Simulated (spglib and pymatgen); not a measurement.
The cell below is in an arbitrary setting: basis, origin, orientation and order of atoms are not standard.

```
CELL_PARAMETERS angstrom
      0.37130    -1.57040    -6.34050
     -5.78315     1.50397     2.66444
     -6.69214     6.09975    -1.90267
ATOMIC_POSITIONS crystal
  F  0.94960 0.35455 0.12602
  F  0.37402 0.20339 0.70160
  F  0.52518 0.35455 0.12602
  F  0.94960 0.20339 0.70160
  F  0.94960 0.77897 0.12602
  F  0.94960 0.77897 0.70160
  Rb 0.44960 0.77897 0.16381
  Rb 0.44960 0.77897 0.66381
  Tl 0.94960 0.77897 0.41381
  V  0.94960 0.77897 0.91381
```

Q: What is the symmetry of this crystal? Give space group, standard cell and sites.

A: Cubic, point group m-3m, Pearson symbol cF40; the primitive cell holds 10 atoms. Sites, in one of the equivalent choices of origin:

Space group Fm-3m (No. 225); a = 9.2527 Å, b = 9.2527 Å, c = 9.2527 Å, α = 90.00°, β = 90.00°, γ = 90.00°

```
atom  site  symmetry       x       y       z
----  ----  --------  ------  ------  ------
Rb      8c      -43m  0.2500  0.2500  0.2500
V       4a      m-3m  0.0000  0.0000  0.0000
Tl      4b      m-3m  0.5000  0.5000  0.5000
F      24e      4m.m  0.0000  0.0000  0.2122
```

Coordinates from mp-1113849 of the Materials Project (computed, not measured). Worked out with spglib and pymatgen to 0.01 Å.
